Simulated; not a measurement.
# LiHIF (built on the sites of a database entry of LiHF2): following an unstable mode, part 2 of 3

Aim: this structure of LiHIF (built on the sites of a database entry of LiHF2) is to be tested for unstable modes, and one is followed downhill.

DFT PBEsol, scalar-relativistic, plane waves, PAW.

So far, highest frequency on the path or at a solved wavevector (cm⁻¹): step 2 (response at finite wavevector) 3133. Also lowest frequency on the path (cm⁻¹): step 2 -80.1.

The structure was built from a prototype and need not be the compound's stable phase.

### 5. Energy along the mode, all amplitudes (two of the runs are shown above)

An imaginary frequency means negative curvature, so the energy should fall and then rise again as anharmonic terms take over.

Numbers from this step:

```
depth at the lowest point sampled  : 16.17 meV/atom
largest atomic shift at that point : 0.6 Å
```

The energy from the parent by largest shift of an atom, one sign:

```
largest shift of an atom, one sign (Å)  energy from the parent (meV/atom)
                                 0.000                                  0
                                 0.040                             -0.083
                                 0.080                             -0.342
                                 0.140                              -1.09
                                 0.220                              -2.79
                                 0.320                              -6.03
                                 0.450                              -11.4
                                 0.600                              -16.2
```

Displacement at unit largest shift by atom:

```
atom  x (Å)  y (Å)  z (Å)  size
 Li1  -0.05   0.07  -0.46  0.46
 Li2   0.02   0.01   0.91  0.91
 Li3   0.03  -0.08  -0.46  0.46
  H4  -0.55   0.43   0.01  0.69
  H5   0.45   0.26  -0.03  0.52
  H6   0.10  -0.69   0.01  0.69
  F7  -0.80   0.60   0.01  1.00
  F8   0.68   0.39  -0.03  0.78
  F9   0.12  -0.99   0.01  1.00
 I10   0.01   0.07   0.02  0.07
 I11  -0.07  -0.04  -0.04  0.09
 I12   0.06  -0.03   0.02  0.07
```

The lowest of the steps tried is the last one, at 0.6 Å, 16.2 meV/atom below the parent; the bottom of the well need not coincide with a step.

### 6. Relaxing from the distorted cell

Starting from the lowest point found, all atoms and the cell are let go, so that strain and other modes of the same symmetry can join in.

Contents of input.yaml:

```yaml
crystal:
  lattice:
    - [-2.1125765614, -1.2196984836, -5.7916167841]
    - [0.0, -7.3181798786, 2.3215e-06]
    - [-6.3377296843, -3.6590899393, 1.1607e-06]
  atoms:
    - { symbol: Li, position: [1.0273276395, 0.6588606934, 0.6625646651] }
    - { symbol: Li, position: [0.8859258695, 0.3333331814, 0.3691496539] }
    - { symbol: Li, position: [1.0273300162, 1.0078058421, -0.0119086458] }
    - { symbol: H, position: [0.5764246229, 0.6056937094, 0.1928597996] }
    - { symbol: H, position: [0.5802652231, 0.3333321463, 0.7642154956] }
    - { symbol: H, position: [0.5764246977, 0.0609741442, 0.4652183202] }
    - { symbol: F, position: [0.7461227213, 0.5795667412, 0.160285597] }
    - { symbol: F, position: [0.7501427821, 0.3333316377, 0.6857330501] }
    - { symbol: F, position: [0.7461226537, 1.0870984614, 0.4065213786] }
    - { symbol: I, position: [0.1924773779, 0.6614005878, 0.2684140319] }
    - { symbol: I, position: [0.1989608018, 0.3333332308, 0.9404662617] }
    - { symbol: I, position: [0.192477269, 1.0052659904, 0.5964811959] }
kpoints:
  mp_grid: { grid: [4, 4, 4] }
hamiltonian:
  xc: pbesol
scf:
  occupations: { method: fixed }
output:
  forces: true
  stress: true
  eigenvalues: true
relax:
  adjacent_minimum: "off"
  f_tol: 0.002
  max_steps: 120
  cell: { stress_tol: 0.03 }
```

Started as:

```
> dft run input.yaml --threads 4 --pin off --max-ram 7168MiB --backend cpu --events-out ev --progress --plain --runs-dir out
```

Numbers of over 12 decimals in the logs are rounded to 6 here.

Log:

```text
[...]
Crystal: 12 atoms, lattice volume = 268.619 Å³
Basis set: ecut = 420 eV, 5263 PW (Γ), exchange–correlation on 90×100×100 points (8 copies of the dense FFT grid, shifted against one another)
Bands: 54, of which v1, the nominal top of the filled ones, is band 42 counted from 1 (41 counted from 0)
Symmetry: 2 space group operations
[...]
k-points: 24 of 64 (time reversal used)
[...]
SCF iter   1: F=—  HF=-25362.180133 eV  |F-HF|=—  |Δ(HF+E_count)|=         —  Δρ=4.53e-3  dr2=3.92e-2  ethr=1.77e-3  ⟨swp⟩=5.9  Hψ=4666  notcnv=0  defer=229
[...]
SCF iter   8: F=-25362.165404 eV  HF=-25362.165404 eV  |F-HF|=3.34e-8  |Δ(HF+E_count)|=   1.94e-7  Δρ=6.63e-6  dr2=6.98e-8  ethr=1.19e-10  ⟨swp⟩=6.0  Hψ=5041  notcnv=0
SCF 1 converged in 8 iterations: F = -25362.165404 eV  dr2 = 6.98e-8
[...]
relax step   1: F+E_penalty+E_count = -25362.16540415 eV  Δ(F+E_penalty+E_count) = +0.000e0 eV  max|allowed force component| = 6.486e-1 eV/Å  Δτ_max = 0.0000 Å  P = +0.087 GPa  Ω = 268.619 Å³  (8 SCF iters, dr2 threshold 1.00e-7 eV, accepted)
Crystal: 12 atoms, lattice volume = 276.745 Å³
Basis set: ecut = 420 eV, 5429 PW (Γ), exchange–correlation on 90×100×100 points (8 copies of the dense FFT grid, shifted against one another)
[...]
iter 1 solved again at ethr=1.27e-3 eV; its pass at ethr=3.10e-3 eV (dr2=1.07e0 eV) is discarded
[...]
SCF iter   7: F=-25362.004074 eV  HF=-25362.004074 eV  |F-HF|=2.62e-7  |Δ(HF+E_count)|=   8.38e-6  Δρ=1.91e-5  dr2=6.09e-7  ethr=1.43e-9  ⟨swp⟩=17.4  Hψ=9005  notcnv=0
SCF 2 converged in 7 iterations: F = -25362.004074 eV  dr2 = 6.09e-7
relax step   2: F+E_penalty+E_count = -25362.00407369 eV  Δ(F+E_penalty+E_count) = +1.613e-1 eV  max|allowed force component| = 1.011e0 eV/Å  Δτ_max = 0.1904 Å  P = +1.147 GPa  Ω = 276.745 Å³  energy of the carried Pulay correction = -9.541e-3 eV  (7 SCF iters, dr2 threshold 1.20e-6 eV, rejected (line search))
Crystal: 12 atoms, lattice volume = 276.876 Å³
Basis set: ecut = 420 eV, 5439 PW (Γ), exchange–correlation on 90×100×100 points (8 copies of the dense FFT grid, shifted against one another)
[...]
SCF iter  12: F=-25362.243614 eV  HF=-25362.243614 eV  |F-HF|=1.46e-11  |Δ(HF+E_count)|=  5.09e-11  Δρ=4.27e-8  dr2=6.52e-12  ethr=1.00e-12  ⟨swp⟩=16.2  Hψ=8154  notcnv=0
SCF 3 converged in 12 iterations: F = -25362.243614 eV  dr2 = 6.52e-12
relax step   3: F+E_penalty+E_count = -25362.24361354 eV  Δ(F+E_penalty+E_count) = -7.821e-2 eV  max|allowed force component| = 3.083e-1 eV/Å  Δτ_max = 0.0928 Å  P = -0.051 GPa  Ω = 276.876 Å³  energy of the carried Pulay correction = -9.694e-3 eV  (12 SCF iters, accepted)
[... from here on, the SCF cycles and remarks between the steps are left out ...]
relax step   4: F+E_penalty+E_count = -25362.28124965 eV  Δ(F+E_penalty+E_count) = -3.764e-2 eV  max|allowed force component| = 1.502e-1 eV/Å  Δτ_max = 0.0974 Å  P = +0.078 GPa  Ω = 281.069 Å³  energy of the carried Pulay correction = -1.450e-2 eV  (7 SCF iters, dr2 threshold 1.20e-6 eV, accepted)
relax step   5: F+E_penalty+E_count = -25362.30432031 eV  Δ(F+E_penalty+E_count) = -2.307e-2 eV  max|allowed force component| = 1.416e-1 eV/Å  Δτ_max = 0.1500 Å  P = +0.067 GPa  Ω = 287.839 Å³  energy of the carried Pulay correction = -2.212e-2 eV  (6 SCF iters, dr2 threshold 1.20e-6 eV, accepted)
relax step   6: F+E_penalty+E_count = -25362.30570849 eV  Δ(F+E_penalty+E_count) = -1.388e-3 eV  max|allowed force component| = 2.317e-1 eV/Å  Δτ_max = 0.0822 Å  P = +0.060 GPa  Ω = 294.679 Å³  energy of the carried Pulay correction = -2.963e-2 eV  (6 SCF iters, dr2 threshold 1.20e-6 eV, accepted)
relax step   7: F+E_penalty+E_count = -25362.30777901 eV  Δ(F+E_penalty+E_count) = -2.071e-3 eV  max|allowed force component| = 2.030e-2 eV/Å  Δτ_max = 0.0398 Å  P = -0.003 GPa  Ω = 295.210 Å³  energy of the carried Pulay correction = -3.020e-2 eV  (6 SCF iters, dr2 threshold 1.20e-6 eV, accepted)
relax step   8: F+E_penalty+E_count = -25362.30791437 eV  Δ(F+E_penalty+E_count) = -1.354e-4 eV  max|allowed force component| = 7.375e-3 eV/Å  Δτ_max = 0.0208 Å  P = -0.001 GPa  Ω = 295.400 Å³  energy of the carried Pulay correction = -3.041e-2 eV  (7 SCF iters, dr2 threshold 2.57e-8 eV, accepted)
relax step   9: F+E_penalty+E_count = -25362.30787024 eV  Δ(F+E_penalty+E_count) = +4.413e-5 eV  max|allowed force component| = 1.256e-2 eV/Å  Δτ_max = 0.0294 Å  P = -0.008 GPa  Ω = 295.571 Å³  energy of the carried Pulay correction = -3.059e-2 eV  (8 SCF iters, dr2 threshold 3.40e-9 eV, accepted)
relax step  10: F+E_penalty+E_count = -25362.30779306 eV  Δ(F+E_penalty+E_count) = +7.718e-5 eV  max|allowed force component| = 1.311e-2 eV/Å  Δτ_max = 0.0199 Å  P = -0.006 GPa  Ω = 295.647 Å³  energy of the carried Pulay correction = -3.068e-2 eV  (8 SCF iters, dr2 threshold 9.85e-9 eV, accepted)
relax step  11: F+E_penalty+E_count = -25362.30820135 eV  Δ(F+E_penalty+E_count) = -4.083e-4 eV  max|allowed force component| = 1.112e-2 eV/Å  Δτ_max = 0.0088 Å  P = +0.002 GPa  Ω = 295.414 Å³  energy of the carried Pulay correction = -3.043e-2 eV  (7 SCF iters, dr2 threshold 1.07e-8 eV, accepted)
relax step  12: F+E_penalty+E_count = -25362.30859252 eV  Δ(F+E_penalty+E_count) = -3.912e-4 eV  max|allowed force component| = 2.464e-3 eV/Å  Δτ_max = 0.0098 Å  P = +0.002 GPa  Ω = 295.167 Å³  energy of the carried Pulay correction = -3.016e-2 eV  (7 SCF iters, dr2 threshold 7.72e-9 eV, accepted)
relax step  13: F+E_penalty+E_count = -25362.30868922 eV  Δ(F+E_penalty+E_count) = -9.670e-5 eV  max|allowed force component| = 8.381e-3 eV/Å  Δτ_max = 0.0170 Å  P = -0.009 GPa  Ω = 295.133 Å³  energy of the carried Pulay correction = -3.012e-2 eV  (9 SCF iters, dr2 threshold 3.79e-10 eV, accepted)
relax step  14: F+E_penalty+E_count = -25362.30893806 eV  Δ(F+E_penalty+E_count) = -2.488e-4 eV  max|allowed force component| = 7.386e-3 eV/Å  Δτ_max = 0.0202 Å  P = -0.009 GPa  Ω = 294.942 Å³  energy of the carried Pulay correction = -2.991e-2 eV  (8 SCF iters, dr2 threshold 4.39e-9 eV, accepted)
relax step  15: F+E_penalty+E_count = -25362.30919791 eV  Δ(F+E_penalty+E_count) = -2.598e-4 eV  max|allowed force component| = 4.272e-3 eV/Å  Δτ_max = 0.0099 Å  P = -0.004 GPa  Ω = 294.719 Å³  energy of the carried Pulay correction = -2.967e-2 eV  (7 SCF iters, dr2 threshold 3.41e-9 eV, accepted)
[...]
relax step  25: F+E_penalty+E_count = -25362.36121789 eV  Δ(F+E_penalty+E_count) = -5.885e-4 eV  max|allowed force component| = 3.848e-3 eV/Å  Δτ_max = 0.0151 Å  P = -0.005 GPa  Ω = 304.725 Å³  energy of the carried Pulay correction = -1.122e-2 eV  (7 SCF iters, dr2 threshold 2.15e-8 eV, accepted)
relax step  26: F+E_penalty+E_count = -25362.36133989 eV  Δ(F+E_penalty+E_count) = -1.220e-4 eV  max|allowed force component| = 1.054e-3 eV/Å  Δτ_max = 0.0035 Å  P = -0.000 GPa  Ω = 304.621 Å³  energy of the carried Pulay correction = -1.112e-2 eV  (7 SCF iters, dr2 threshold 9.25e-10 eV, accepted)
relax step  27: F+E_penalty+E_count = -25362.36140179 eV  Δ(F+E_penalty+E_count) = -6.190e-5 eV  max|allowed force component| = 1.076e-3 eV/Å  Δτ_max = 0.0029 Å  P = +0.000 GPa  Ω = 304.562 Å³  energy of the carried Pulay correction = -1.106e-2 eV  (8 SCF iters, accepted)
relax step  28: F+E_penalty+E_count = -25362.36150571 eV  Δ(F+E_penalty+E_count) = -1.039e-4 eV  max|allowed force component| = 2.598e-3 eV/Å  Δτ_max = 0.0045 Å  P = +0.000 GPa  Ω = 304.458 Å³  energy of the carried Pulay correction = -1.096e-2 eV  (9 SCF iters, accepted)
relax step  29: F+E_penalty+E_count = -25362.36155121 eV  Δ(F+E_penalty+E_count) = -4.550e-5 eV  max|allowed force component| = 2.199e-3 eV/Å  Δτ_max = 0.0024 Å  P = +0.001 GPa  Ω = 304.409 Å³  energy of the carried Pulay correction = -1.092e-2 eV  (7 SCF iters, dr2 threshold 4.22e-10 eV, rejected (line search))
relax step  30: F+E_penalty+E_count = -25362.36151714 eV  Δ(F+E_penalty+E_count) = -1.143e-5 eV  max|allowed force component| = 1.662e-3 eV/Å  Δτ_max = 0.0012 Å  P = +0.000 GPa  Ω = 304.446 Å³  energy of the carried Pulay correction = -1.095e-2 eV  (7 SCF iters, accepted)
relax step  31: F+E_penalty+E_count = -25362.37515641 eV  Δ(F+E_penalty+E_count) = -1.364e-2 eV  max|allowed force component| = 2.850e-3 eV/Å  Δτ_max = 0.0000 Å  P = +0.072 GPa  Ω = 304.446 Å³  stress off target by 9.32e-2 GPa  SCF on the basis re-selected at this cell (its energy is not comparable with the rows above)  (9 SCF iters)
relax step  32: F+E_penalty+E_count = -25362.37425031 eV  Δ(F+E_penalty+E_count) = +9.061e-4 eV  max|allowed force component| = 6.071e-3 eV/Å  Δτ_max = 0.0247 Å  P = +0.051 GPa  Ω = 305.673 Å³  energy of the carried Pulay correction = -1.274e-3 eV  (7 SCF iters, dr2 threshold 2.17e-8 eV, accepted)
relax step  33: F+E_penalty+E_count = -25362.37291482 eV  Δ(F+E_penalty+E_count) = +1.335e-3 eV  max|allowed force component| = 1.114e-2 eV/Å  Δτ_max = 0.0140 Å  P = +0.014 GPa  Ω = 307.163 Å³  energy of the carried Pulay correction = -2.905e-3 eV  (7 SCF iters, dr2 threshold 1.48e-8 eV, accepted)
relax step  34: F+E_penalty+E_count = -25362.37223794 eV  Δ(F+E_penalty+E_count) = +6.769e-4 eV  max|allowed force component| = 6.536e-3 eV/Å  Δτ_max = 0.0089 Å  P = -0.004 GPa  Ω = 307.865 Å³  energy of the carried Pulay correction = -3.726e-3 eV  (7 SCF iters, dr2 threshold 7.75e-9 eV, accepted)
relax step  35: F+E_penalty+E_count = -25362.37197862 eV  Δ(F+E_penalty+E_count) = +2.593e-4 eV  max|allowed force component| = 5.641e-3 eV/Å  Δτ_max = 0.0081 Å  P = -0.012 GPa  Ω = 308.128 Å³  energy of the carried Pulay correction = -4.056e-3 eV  (7 SCF iters, dr2 threshold 2.67e-9 eV, accepted)
relax step  36: F+E_penalty+E_count = -25362.37197056 eV  Δ(F+E_penalty+E_count) = +8.066e-6 eV  max|allowed force component| = 5.880e-3 eV/Å  Δτ_max = 0.0049 Å  P = -0.011 GPa  Ω = 308.161 Å³  energy of the carried Pulay correction = -4.113e-3 eV  (7 SCF iters, dr2 threshold 1.99e-9 eV, accepted)
relax step  37: F+E_penalty+E_count = -25362.37207849 eV  Δ(F+E_penalty+E_count) = -1.079e-4 eV  max|allowed force component| = 6.029e-3 eV/Å  Δτ_max = 0.0037 Å  P = -0.004 GPa  Ω = 308.112 Å³  energy of the carried Pulay correction = -4.052e-3 eV  (7 SCF iters, dr2 threshold 2.16e-9 eV, accepted)
relax step  38: F+E_penalty+E_count = -25362.37225231 eV  Δ(F+E_penalty+E_count) = -1.738e-4 eV  max|allowed force component| = 2.240e-3 eV/Å  Δτ_max = 0.0040 Å  P = -0.001 GPa  Ω = 308.025 Å³  energy of the carried Pulay correction = -3.911e-3 eV  (7 SCF iters, dr2 threshold 2.27e-9 eV, accepted)
relax step  39: F+E_penalty+E_count = -25362.37231549 eV  Δ(F+E_penalty+E_count) = -6.318e-5 eV  max|allowed force component| = 6.007e-4 eV/Å  Δτ_max = 0.0020 Å  P = -0.000 GPa  Ω = 307.980 Å³  energy of the carried Pulay correction = -3.852e-3 eV  (7 SCF iters, dr2 threshold 3.14e-10 eV, accepted)
[...]
SCF iter   9: F=-25362.376351 eV  HF=-25362.376351 eV  |F-HF|=7.64e-11  |Δ(HF+E_count)|=  3.17e-10  Δρ=2.81e-8  dr2=4.57e-12  ethr=1.00e-12  ⟨swp⟩=18.7  Hψ=8781  notcnv=0
SCF 40 converged in 9 iterations: F = -25362.376351 eV  dr2 = 4.57e-12
relax step  40: F+E_penalty+E_count = -25362.37635068 eV  Δ(F+E_penalty+E_count) = -4.035e-3 eV  max|allowed force component| = 7.695e-4 eV/Å  Δτ_max = 0.0000 Å  P = +0.009 GPa  Ω = 307.980 Å³  stress off target by 2.15e-2 GPa  SCF on the basis re-selected at this cell (its energy is not comparable with the rows above)  (9 SCF iters)
[...]
SCF converged after 9 iterations
Free energy (F): -25362.376351 eV
[...]
Internal energy: -25362.376351 eV  (E = F + TS)
E sigma→0 (E₀):  -25362.376351 eV
Fermi energy:    0.051021 eV
[...]
--- Forces (eV/Å), atoms counted from 1 ---
  atom   1  Li    -0.00002619     0.00001134     0.00001822
  atom   2  Li     0.00034737     0.00020055     0.00054939
  atom   3  Li    -0.00000327    -0.00002835     0.00001822
  atom   4  H      0.00009523     0.00029023    -0.00076933
  atom   5  H      0.00018166     0.00010488    -0.00028986
  atom   6  H      0.00029897    -0.00006264    -0.00076933
  atom   7  F     -0.00024646    -0.00012136     0.00053622
  atom   8  F     -0.00048678    -0.00028105     0.00007779
  atom   9  F     -0.00022833    -0.00015276     0.00053622
  atom  10  I      0.00002136    -0.00004175     0.00007172
  atom  11  I      0.00007167     0.00004138    -0.00004875
  atom  12  I     -0.00002547     0.00003937     0.00007172
  max |Σ_I F_I| component: 2.22e-6 eV/Å
--- Stress (GPa, compression-positive) ---
        0.012500       0.003464      -0.008915
        0.003464       0.008500      -0.005147
       -0.008915      -0.005147       0.006284
  P = ⅓ Tr σ = 0.0091 GPa (0.091 kbar)
--- Band table (eV; the first three rows and the last of 24) ---
  k-point 0: bands = [... 38 lower, -0.7566, -0.6399, -0.0084, 0.0437, 4.1756, 5.9485, 6.0210, 6.5747, ... 8 higher]
  k-point 1: bands = [... 38 lower, -0.7603, -0.6634, -0.3267, -0.0936, 4.5764, 5.7587, 6.0710, 6.4818, ... 8 higher]
  k-point 2: bands = [... 38 lower, -0.7093, -0.6299, -0.3456, -0.3270, 5.3308, 5.3809, 5.6351, 6.3091, ... 8 higher]
  k-point 23: bands = [... 38 lower, -0.6614, -0.6324, -0.3538, -0.2900, 5.4542, 5.6166, 5.9624, 6.3502, ... 8 higher]
--- Relaxed structure (37 steps of the walk, 33 accepted, 3 SCFs on fresh bases) ---
  F+E_penalty+E_count = -25362.37635068 eV   max|allowed force component| = 7.695e-4 eV/Å   (the final SCF, on the basis selected at the relaxed cell)
  cell:  # Å, volume = 307.9802 Å³
    - [-2.060215, -1.189467, -5.903471]
    - [0.029439, -7.732242, 0.114664]
    - [-6.652159, -3.840626, 0.229324]
  atoms:
    - { symbol: Li, position: [1.125596, 0.665646, 0.634924] }
    - { symbol: Li, position: [0.842495, 0.333333, 0.388286] }
    - { symbol: Li, position: [1.125596, 1.001021, -0.032764] }
    - { symbol: H, position: [0.553643, 0.583237, 0.216363] }
    - { symbol: H, position: [0.559888, 0.333333, 0.741630] }
    - { symbol: H, position: [0.553643, 0.083430, 0.466267] }
    - { symbol: F, position: [0.714907, 0.554244, 0.191937] }
    - { symbol: F, position: [0.714128, 0.333333, 0.651672] }
    - { symbol: F, position: [0.714907, 1.112422, 0.412848] }
    - { symbol: I, position: [0.188594, 0.649059, 0.281270] }
    - { symbol: I, position: [0.218012, 0.333333, 0.950570] }
    - { symbol: I, position: [0.188594, 1.017608, 0.596996] }
```

Elapsed: 7.4 min, on 4 threads of Arm Neoverse V1, shared host; peak memory 0.85 GiB.

(Continued in part 3 of 3.)

[Logs are printed without paths, hosts, clocks, repeated set-up lines and the standing remarks that a program may print on its own settings, such as how far it seeks lower states.]

[Hosts, paths, dates, database ids (printed as entryN), source tags and the programs' standing remarks are cut or masked in the printed files.]
